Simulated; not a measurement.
**Si2MoN4 (MoSi2N4 type monolayer): converging the G0W0 gap**

Aim: see how the G0W0 gap of Si2MoN4 (MoSi2N4 type monolayer) on PBEsol moves with empty bands and screening cutoff, and what each rung costs.

Method: G0W0 on PBEsol, plane waves, PAW.

### 1. Set-up

The cell holds 7 atoms: 1 Mo, 4 N and 2 Si. Its edges and angles: a = 2.878 Å, b = 2.878 Å, c = 37.100 Å, α = 90.0°, β = 90.0°, γ = 120.0°. Vacuum lies along c.

As a file:

```xyz
7
Lattice="2.8780 0.0000 0.0000 -1.4390 2.4924 0.0000 0.0000 0.0000 37.1000" Properties=species:S:1:pos:R:3
Mo    0.0000    0.0000   18.5500
N     0.0000    1.6616   19.7840
N     0.0000    1.6616   17.3160
Si    0.0000    1.6616   21.5192
Si    0.0000    1.6616   15.5808
N     1.4390    0.8308   22.0311
N     1.4390    0.8308   15.0689
```

The structure was relaxed with PBEsol-D3(BJ). The runs that relaxed it are not among those shown. The default PAW set here is soft_2. Its files were made with PBE. The Coulomb interaction is cut off across the vacuum.

### 2. 75 empty bands, screening to 25 eV

Now the one-shot GW correction: screening in the RPA, then the self-energy of the levels asked for.

The input, input.yaml:

```yaml
crystal:
  lattice:
    - [2.8779880095, 0.0, 0.0]
    - [-1.4389940048, 2.492410728, 0.0]
    - [0.0, 0.0, 37.1]
  atoms:
    - { symbol: Mo, position: [0.0, 0.0, 0.5] }
    - { symbol: "N", position: [0.3333333333, 0.6666666667, 0.5332616174] }
    - { symbol: "N", position: [0.3333333333, 0.6666666667, 0.4667383826] }
    - { symbol: Si, position: [0.3333333333, 0.6666666667, 0.5800330166] }
    - { symbol: Si, position: [0.3333333333, 0.6666666667, 0.4199669834] }
    - { symbol: "N", position: [0.6666666667, 0.3333333333, 0.593829207] }
    - { symbol: "N", position: [0.6666666667, 0.3333333333, 0.406170793] }
  periodic: [true, true, false]
kpoints:
  mp_grid: { grid: [6, 6, 1] }
hamiltonian:
  xc: pbesol
scf:
  occupations: { method: fixed }
gw:
  n_empty_bands: 75
  ecut_chi: 25
  qp_bands: [v2, c2]
  qp_kpoints: band_edges
  screening: { model: contour_deformation }
```

Run with:

```console
> dft run input.yaml --threads 4 --pin off --max-ram 17510MiB --backend cpu --events-out ev --progress --plain --runs-dir out
```

Numbers of over 12 decimals in the logs are rounded to 6 here.

The log of the run:

```text
Engine: dft, aarch64-unknown-linux-gnu
Pseudopotentials: kind: paw
Pseudopotential: Mo, paw, valence charge 14, recommended cutoff 420 eV (normal), Mo.paw
Pseudopotential: N, paw, valence charge 5, recommended cutoff 420 eV (normal), N.paw
Pseudopotential: Si, paw, valence charge 4, recommended cutoff 420 eV (normal), Si.paw
Functional definition: PBEsol
  exchange = pbesol_x
  correlation = pbesol_c
Crystal: 7 atoms, lattice volume = 266.123 Å³
Basis set: ecut = 420 eV, 5223 PW (Γ)
Bands: 28, of which v1, the nominal top of the filled ones, is band 21 counted from 1 (20 counted from 0)
Symmetry: 12 space group operations
Space group: P-6m2 (ITA 187), of the structure as read, at distance tolerance 6.4e-5 Å
k-points: 7 of 36 (time reversal used)
Non-local potential: Mo, projectors of the file, l = 0: 3, l = 1: 2, l = 2: 2, l = 3: 1
Non-local potential: N, projectors of the file, l = 0: 2, l = 1: 2, l = 2: 1
Non-local potential: Si, projectors of the file, l = 0: 2, l = 1: 2, l = 2: 2
PAW form: soft (Blöchl's): semilocal exchange-correlation on the pseudo side does not see the compensation charge
PAW frozen core: Mo, regenerated for the run's functional, and the local potential with it (the file was generated under x = pbe(κ = 0.804, μ = 0.219515), c = pbe(β = 0.066725))
PAW frozen core: N, regenerated for the run's functional, and the local potential with it (the file was generated under x = pbe(κ = 0.804, μ = 0.219515), c = pbe(β = 0.066725))
PAW frozen core: Si, regenerated for the run's functional, and the local potential with it (the file was generated under x = pbe(κ = 0.804, μ = 0.219515), c = pbe(β = 0.066725))
PAW one-centre angular grid: Mo, 590 points (default); XC on 64 Gauss nodes
PAW one-centre angular grid: N, 110 points (default); XC on 64 Gauss nodes
PAW one-centre angular grid: Si, 110 points (default); XC on 64 Gauss nodes
Initial density: superposition of atomic densities (neutral atoms: chi_scale 0, normalization atom), corrected by the library's trained network
Initial wavefunctions: pseudopotential atomic-orbital guess
Functional: x = pbesol(κ = 0.804, μ = 0.123457), c = pbesol(β = 0.046)
SCF iter   1: F=—  HF=-7661.909946 eV  |F-HF|=—  |Δ(HF+E_count)|=         —  Δρ=6.85e-3  dr2=1.08e-1  ethr=1.77e-3  ⟨swp⟩=7.4  Hψ=1289  notcnv=0  defer=35
preconditioner: auto → Resta (q_TF=auto, 2.006 Å⁻¹)  ε∞=2.2  [insulator: Δε(μ)=1.803 eV  Ē_g=11.930 eV  n_scr=22 (ndim 8)  ℏωp=13.3 eV  f_vac=0.722  ε∞_Penn≈2.2  vacuum switching on, ρ_ref=1.0e-2 e/Å³]
SCF iter   2: F=—  HF=-7661.886653 eV  |F-HF|=—  |Δ(HF+E_count)|=   2.33e-2  Δρ=2.47e-3  dr2=1.51e-2  ethr=2.57e-4  ⟨swp⟩=3.3  Hψ=495  notcnv=0  defer=35
SCF iter   3: F=—  HF=-7661.886675 eV  |F-HF|=—  |Δ(HF+E_count)|=   2.18e-5  Δρ=1.49e-3  dr2=6.03e-3  ethr=3.60e-5  ⟨swp⟩=3.3  Hψ=428  notcnv=0  defer=35
SCF iter   4: F=—  HF=-7661.886566 eV  |F-HF|=—  |Δ(HF+E_count)|=   1.09e-4  Δρ=6.83e-4  dr2=7.92e-4  ethr=1.44e-5  ⟨swp⟩=3.1  Hψ=300  notcnv=0  defer=35
SCF iter   5: F=—  HF=-7661.887094 eV  |F-HF|=—  |Δ(HF+E_count)|=   5.29e-4  Δρ=1.96e-4  dr2=1.04e-4  ethr=1.89e-6  ⟨swp⟩=3.7  Hψ=429  notcnv=0  defer=35
SCF iter   6: F=—  HF=-7661.887113 eV  |F-HF|=—  |Δ(HF+E_count)|=   1.86e-5  Δρ=4.78e-5  dr2=8.90e-6  ethr=2.49e-7  ⟨swp⟩=3.3  Hψ=422  notcnv=0  defer=35
SCF iter   7: F=—  HF=-7661.887117 eV  |F-HF|=—  |Δ(HF+E_count)|=   4.01e-6  Δρ=1.54e-5  dr2=9.66e-7  ethr=2.12e-8  ⟨swp⟩=4.0  Hψ=423  notcnv=0  defer=34
SCF iter   8: F=-7661.887118 eV  HF=-7661.887118 eV  |F-HF|=3.21e-8  |Δ(HF+E_count)|=   7.37e-7  Δρ=3.15e-6  dr2=2.99e-8  ethr=2.38e-10  ⟨swp⟩=21.0  Hψ=1532  notcnv=0
SCF 1 converged in 8 iterations: F = -7661.887118 eV  dr2 = 2.99e-8
  greatest PAW one-centre occupation: 0.999 electrons in one spin orbital (limit 2), on the Mo atom at site 0 (counted from 0), in its partial waves of l = 0
NSCF: frozen V_eff on 7 k-points
G₀W₀ screening: q 1/7
[... further progress lines ...]
SCF converged after 8 iterations
Free energy (F): -7661.887118 eV
Harris-Foulkes:  -7661.887118 eV  (|F-HF|=3.21e-8)
Internal energy: -7661.887118 eV  (E = F + TS)
E sigma→0 (E₀):  -7661.887118 eV
Fermi energy:    -5.417363 eV
--- Per-component energies (eV) ---
  E_band       = -818.560483
  E_kinetic    = 1066.154530
  E_local      = -150354.046258  (includes V_loc(G=0)·N_el)
  E_nonlocal   = 374.764264
  E_hartree    = 74478.243521
  E_xc         = -536.060442
  E_vxc        = -634.397820  (∫ρ·V_xc dr)
  E_paw        = -4632.485389  (= ΣΔE_a)
  E_vpaw       = -227.535623  (= ΣTr[D̂ρ^β])
  E_aug_tail   = 0.000475  (compensation charges beyond the density's cutoff)
  E_ewald      = 71941.157365
  E_core_change = 0.384816  (= ΣΔE_core)
  E_smearing   = -0.000000  (= −TS)
  E_closure    = -0.000000  (closes the sum)
  Σ components = -7661.887118   (vs F -7661.887118, Δ=0.00e0)
--- Band table (eV; the first three rows and the last of 7) ---
  k-point 0: bands = [... 17 lower, -8.0710, -8.0710, -7.8042, -5.4174, -2.5569, -2.5569, -2.2569, -2.2569, ... 3 higher]
  k-point 1: bands = [... 17 lower, -8.5516, -8.4961, -7.6517, -6.0460, -2.7182, -2.6405, -2.2260, -1.5814, ... 3 higher]
  k-point 2: bands = [... 17 lower, -8.6573, -7.9419, -7.6460, -6.7307, -2.5366, -2.5053, -2.2834, -1.2775, ... 3 higher]
  k-point 6: bands = [... 17 lower, -8.5249, -8.0725, -7.7005, -5.7804, -3.6381, -1.2164, -0.3824, -0.2515, ... 3 higher]
  ° read free of the cell's end (the report's vacuum.weakly_bound_levels)
--- G₀W₀: contour deformation, 6 samples at zero and on the imaginary axis and 2 off it, 36 q-points, 75 empty bands' worth ---
  eigenvalues of the whole cell's RPA ε∞ on this k-mesh (on a slab, of 1 + 4πα/V) = 1.2061, 3.2612, 3.2612; static W/v taken at q = 0 is 0.477411
  gw.qp_kpoints: band_edges: 6 of 7 stored k-points solved, in 1 pass; an edge of the gap read off the rows below is read off those points alone
    valence top: of the k-points left out ik 4 came nearest to being solved in a further pass, in band 21 (counted from 1, as in the quasiparticle table): it holds the edge there only if its correction is more favourable than any solved in that band by at least 1.265 eV; those differ by 0.286 eV
    conduction bottom: of the k-points left out ik 4 came nearest to being solved in a further pass, in band 22 (counted from 1, as in the quasiparticle table): it holds the edge there only if its correction is more favourable than any solved in that band by at least 0.735 eV; those differ by 0.350 eV
  `?` marks the rows in doubt; gw_qp.tsv's column doubts and the gw_qp event give each row's grounds
    ik  band        ε_KS         Σx   Σc(E_QP)       V_xc       Z   E_QP_lin       E_QP  E_QP is
     0    20     -7.8042   -21.1776     3.7017   -17.3046  0.7738    -7.9762    -7.9755  root
     0    21     -5.4174   -20.9662     1.7496   -19.9391  0.7736    -4.7014    -4.6948  root
     0    22     -2.5569   -15.1790    -3.3821   -20.2072  0.7686    -0.7886    -0.9108  root ?
     0    23     -2.5569   -15.1790    -3.3821   -20.2072  0.7686    -0.7886    -0.9108  root ?
     1    20     -7.6517   -21.5764     3.7286   -17.8146  0.7731    -7.6849    -7.6849  root
     1    21     -6.0460   -20.8825     2.0620   -19.5088  0.7681    -5.3647    -5.3577  root
     1    22     -2.7182   -14.5938    -3.3635   -19.5206  0.7754    -1.0634    -1.1550  root
     1    23     -2.6405   -15.4213    -3.4396   -20.5290  0.7689    -0.8427    -0.9723  root ?
     2    20     -7.6460   -21.2630     3.7306   -17.3642  0.7723    -7.8147    -7.8141  root
     2    21     -6.7307   -20.2889     2.2545   -18.6167  0.7652    -6.1541    -6.1483  root
     2    22     -2.5366   -16.2544    -3.8520   -21.8519  0.7645    -0.5976    -0.7911  root ?
     2    23     -2.5053   -14.1942    -3.6416   -19.4455  0.7727    -0.7847    -0.8956  root ?
     3    20     -7.3908   -21.4312     3.7810   -17.4237  0.7744    -7.6183    -7.6173  root
     3    21     -6.4900   -20.1134     2.1603   -18.4842  0.7731    -5.9634    -5.9589  root
     3    22     -3.0805    -8.5961    -3.7802   -13.7716  0.8047    -1.6305    -1.6852  root
     3    23     -2.5689    -9.1397    -3.8453   -14.4839  0.7972    -0.9957    -1.0700  root
     5    20     -7.6148   -21.4951     3.8039   -17.4901  0.7719    -7.8168    -7.8159  root
     5    21     -6.4160   -20.8922     2.1499   -19.4198  0.7695    -5.7455    -5.7385  root
     5    22     -2.7896   -16.8255    -3.3786   -21.8980  0.7643    -0.9501    -1.0958  root ?
     5    23     -1.6620   -10.6810    -4.1738   -16.4286  0.7847     0.0113    -0.0881  root
     6    20     -7.7005   -21.0125     3.5596   -17.2408  0.7719    -7.9136    -7.9126  root
     6    21     -5.7804   -20.9196     1.7109   -20.0262  0.7760    -4.9711    -4.9629  root
     6    22     -3.6381   -17.1416    -2.7689   -21.5736  0.7701    -1.8521    -1.9750  root ?
     6    23     -1.2164   -15.9564    -4.5820   -22.2235  0.7441     0.6377     0.4687  root ?
```

The job ended after 22 s (4 threads of Arm Neoverse V1, shared host; peak memory 0.82 GiB).

This step gave:

| Property | Result |
| --- | --- |
| bands summed | 96 |
| plane waves in the screening matrix | 61 |
| q-points in the mesh | 36 |
| G0W0 gap on the mesh | 2.720 eV |
| k of the valence top | 0, 0, 0 |
| k of the conduction bottom | 0.3333, 0.3333, 0 |
| starting gap on the mesh | 1.779 eV |
| Z at the valence top | 0.7736 |
| Z at the conduction bottom | 0.7701 |
| least direct G0W0 gap on the computed points | 2.988 eV |

The gap on the mesh goes from 1.78 eV to 2.72 eV, a correction of +0.94 eV. The program marks an edge row as in doubt. Between the two edge states, bare exchange in place of the xc potential would open the gap by 5.46 eV, and correlation takes back 4.52 eV.

### 3. 182 empty bands, screening to 45 eV

Bands and screening cutoff are moved together, since each hides the error of the other.

input.yaml: that of step 2 with these lines changed.

```diff
@@ -20,5 +20,6 @@
   occupations: { method: fixed }
+  convergence: { dr2_threshold: 1.0e-10 }
 gw:
-  n_empty_bands: 75
-  ecut_chi: 25
+  n_empty_bands: 182
+  ecut_chi: 45.0
   qp_bands: [v2, c2]
```

The log of the run:

```text
[...]
Crystal: 7 atoms, lattice volume = 266.123 Å³
Basis set: ecut = 420 eV, 5223 PW (Γ)
Bands: 28, of which v1, the nominal top of the filled ones, is band 21 counted from 1 (20 counted from 0)
Symmetry: 12 space group operations
[...]
k-points: 7 of 36 (time reversal used)
[...]
SCF iter   1: F=—  HF=-7661.909946 eV  |F-HF|=—  |Δ(HF+E_count)|=         —  Δρ=6.85e-3  dr2=1.08e-1  ethr=1.77e-3  ⟨swp⟩=7.4  Hψ=1289  notcnv=0  defer=35
[...]
SCF iter  10: F=-7661.887118 eV  HF=-7661.887118 eV  |F-HF|=5.55e-11  |Δ(HF+E_count)|=  6.57e-10  Δρ=1.75e-7  dr2=8.30e-11  ethr=1.00e-12  ⟨swp⟩=21.9  Hψ=1627  notcnv=0
SCF 1 converged in 10 iterations: F = -7661.887118 eV  dr2 = 8.30e-11
[...]
NSCF: frozen V_eff on 7 k-points
G₀W₀ screening: q 1/7
[... further progress lines ...]
SCF converged after 10 iterations
Free energy (F): -7661.887118 eV
[...]
Internal energy: -7661.887118 eV  (E = F + TS)
E sigma→0 (E₀):  -7661.887118 eV
Fermi energy:    -5.417804 eV
[...]
--- Band table (eV; the first three rows and the last of 7) ---
  k-point 0: bands = [... 17 lower, -8.0714, -8.0714, -7.8047, -5.4178, -2.5573, -2.5573, -2.2573, -2.2573, ... 3 higher]
  k-point 1: bands = [... 17 lower, -8.5521, -8.4966, -7.6522, -6.0464, -2.7187, -2.6409, -2.2265, -1.5818, ... 3 higher]
  k-point 2: bands = [... 17 lower, -8.6578, -7.9424, -7.6464, -6.7311, -2.5370, -2.5057, -2.2839, -1.2780, ... 3 higher]
  k-point 6: bands = [... 17 lower, -8.5253, -8.0730, -7.7009, -5.7809, -3.6385, -1.2169, -0.3828, -0.2519, ... 3 higher]
  ° read free of the cell's end (the report's vacuum.weakly_bound_levels)
[...]
0    20     -7.8047   -21.1776     3.6780   -17.3046  0.7627    -8.0005    -7.9997  root
     0    21     -5.4178   -20.9661     1.4297   -19.9391  0.7643    -5.0173    -5.0151  root
     0    22     -2.5573   -15.1790    -3.6659   -20.2072  0.7562    -1.1370    -1.1950  root
     0    23     -2.5573   -15.1790    -3.6659   -20.2072  0.7562    -1.1370    -1.1950  root
     1    20     -7.6522   -21.5764     3.6857   -17.8146  0.7606    -7.7283    -7.7282  root
     1    21     -6.0464   -20.8824     1.7292   -19.5087  0.7591    -5.6929    -5.6909  root
     1    22     -2.7187   -14.5938    -3.6476   -19.5206  0.7647    -1.3930    -1.4395  root
     1    23     -2.6409   -15.4213    -3.7400   -20.5290  0.7569    -1.2154    -1.2732  root
[...]
6    20     -7.7009   -21.0126     3.4516   -17.2408  0.7606    -8.0234    -8.0211  root
     6    21     -5.7809   -20.9196     1.3614   -20.0262  0.7647    -5.3156    -5.3128  root
     6    22     -3.6385   -17.1415    -3.1051   -21.5736  0.7601    -2.2654    -2.3116  root
     6    23     -1.2169   -15.9563    -4.9089   -22.2234  0.7346     0.2253     0.1413  root
```

Wall time 57 s (4 threads); peak memory 1.5 GiB.

This step gave:

* bands summed: 203
* plane waves in the screening matrix: 203
* q-points in the mesh: 36
* G0W0 gap on the mesh: 2.704 eV
* k of the valence top: 0, 0, 0
* k of the conduction bottom: 0.3333, 0.3333, 0
* starting gap on the mesh: 1.779 eV
* Z at the valence top: 0.7643
* Z at the conduction bottom: 0.7601
* least direct G0W0 gap on the computed points: 3.001 eV

Against the run with 6×6×1 mesh, 75 empty bands, screening to 25 eV, the gap moves by −0.016 eV.

### 4. The runs together

Times are wall times on 4 threads of Arm Neoverse V1, shared host, good to a factor of about two.

```csv
mesh,files,frequency,bands summed,cutoff (eV),start (eV),G0W0 (eV),time,host memory (GiB)
6×6×1,default PAW,contour deformation,96,25,1.779,2.720,22 s,0.82
6×6×1,default PAW,contour deformation,203,45,1.779,2.704,57 s,1.5
```

How the two edges are built up, in eV (the quasiparticle level is the starting level plus Σx plus Σc less Vxc):

| run | edge | start | Σx | Σc | Vxc | Z | QP |
| --- | --- | --- | --- | --- | --- | --- | --- |
| 96 bands | valence top | -5.42 | -20.97 | 1.75 | -19.94 | 0.77 | -4.69 |
| 96 bands | conduction bottom | -3.64 | -17.14 | -2.77 | -21.57 | 0.77 | -1.98 |
| 203 bands | valence top | -5.42 | -20.97 | 1.43 | -19.94 | 0.76 | -5.02 |
| 203 bands | conduction bottom | -3.64 | -17.14 | -3.11 | -21.57 | 0.76 | -2.31 |

### 5. Results

```yaml
96_bands_25_ev: 2.720 eV
203_bands_45_ev: 2.704 eV
mesh_and_start: 6×6×1, PBEsol
```

**Reading.** From 96 to 203 bands the gap moves by −0.02 eV while the time grows 2.5-fold. Σc changes by −0.32 eV at the valence top and −0.34 eV at the conduction bottom, so the levels themselves move more than the gap between them. The mesh in the plane is coarse for a sheet; gap and any exciton binding can still move on denser ones. The many-body steps are scalar-relativistic: spin-orbit coupling is not in them.

[Paths, hosts, dates, memory and timing lines, banners, echoed tables and standing remarks are left out of the program output.]

[Logs are printed without paths, hosts, clocks, repeated set-up lines and the standing remarks that a program may print on its own settings, such as how far it seeks lower states.]

[Runs of the session that timed out or met a known fault of the program may be left out.]

[Cells called generated may have been cut or substituted from an entry of the Crystallography Open Database or the Materials Project.]

[Hosts, paths, dates, database ids (printed as entryN), source tags and the programs' standing remarks are cut or masked in the printed files.]
